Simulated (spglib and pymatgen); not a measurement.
Pr5Si2Ge: a form to analyse

This cell was written in a non-standard basis with a shifted origin.

```cif
data_Ge2Pr10Si4
_chemical_formula_sum 'Ge2 Pr10 Si4'
_space_group_name_H-M_alt 'P 1'
_space_group_IT_number 1
_cell_length_a 14.34031
_cell_length_b 16.15176
_cell_length_c 11.17237
_cell_angle_alpha 69.766
_cell_angle_beta 141.177
_cell_angle_gamma 72.920
loop_
_space_group_symop_operation_xyz
  'x, y, z'
loop_
_atom_site_label
_atom_site_type_symbol
_atom_site_fract_x
_atom_site_fract_y
_atom_site_fract_z
_atom_site_occupancy
Ge1 Ge 0.37458 0.76974 0.17960 1
Ge2 Ge 0.37458 0.76974 0.67960 1
Pr1 Pr 0.58404 0.06028 0.31773 1
Pr2 Pr 0.87458 0.26974 0.42960 1
Pr3 Pr 0.87980 0.41240 0.11349 1
Pr4 Pr 0.28828 0.70816 0.87409 1
Pr5 Pr 0.46088 0.83132 0.98511 1
Pr6 Pr 0.16512 0.47920 0.54147 1
Pr7 Pr 0.58404 0.06028 0.66985 1
Pr8 Pr 0.16512 0.47920 0.18935 1
Pr9 Pr 0.87458 0.26974 0.92960 1
Pr10 Pr 0.86936 0.12708 0.74571 1
Si1 Si 0.87458 0.76974 0.54442 1
Si2 Si 0.33386 0.54010 0.50370 1
Si3 Si 0.87458 0.76974 0.31478 1
Si4 Si 0.41530 0.99938 0.35550 1
```

### Question
What is the symmetry of this crystal? Give space group, standard cell and sites.

### Answer
Tetragonal, point group 4/mmm, Pearson symbol tI32; the primitive cell holds 16 atoms. Sites, in one of the equivalent choices of origin:

Space group I4/mcm (No. 140); a = 7.9001 Å, b = 7.9001 Å, c = 14.0879 Å, α = 90.00°, β = 90.00°, γ = 90.00°

| atom | site | symmetry | x | y | z |
|---|---|---|---|---|---|
| Pr | 4c | 4/m.. | 0.0000 | 0.0000 | 0.0000 |
| Pr | 16l | ..m | 0.3239 | 0.1761 | 0.1453 |
| Si | 8h | m.2m | 0.1148 | 0.3852 | 0.0000 |
| Ge | 4a | 422 | 0.0000 | 0.0000 | 0.2500 |

Structure: Materials Project mp-1188522, relaxed with DFT. By spglib and pymatgen, symprec 0.01 Å.
